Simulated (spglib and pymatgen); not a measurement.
## Er5Re2C7: a form to analyse

```
CELL_PARAMETERS angstrom
      3.96352    -7.20254     0.00000
      3.96352     7.20254     0.00000
      0.00000     0.00000     3.37775
ATOMIC_POSITIONS crystal
  Er 0.50000 0.50000 0.00000
  Er 0.07604 0.33546 0.50000
  Er 0.92396 0.66454 0.50000
  Er 0.33546 0.07604 0.50000
  Er 0.66454 0.92396 0.50000
  Re 0.71515 0.28485 0.00000
  Re 0.28485 0.71515 0.00000
  C  0.62476 0.37524 0.50000
  C  0.37524 0.62476 0.50000
  C  0.00000 0.00000 0.00000
  C  0.17028 0.17028 0.00000
  C  0.82972 0.82972 0.00000
  C  0.00000 0.50000 0.00000
  C  0.50000 0.00000 0.00000
```

Give the reciprocal lattice vectors (with 2π) and the volume of the Brillouin zone.

rows in 1/Å:
```
 0.7926  -0.4362   0.0000
 0.7926   0.4362   0.0000
 0.0000   0.0000   1.8602
```

Zone volume 1.286 Å⁻³.

How many irreducible k-points remain of a Γ-centred 8×8×14 mesh, with time reversal?

168 of 896.

Structure: Materials Project mp-1213155, relaxed with DFT. By spglib and pymatgen, symprec 0.01 Å.
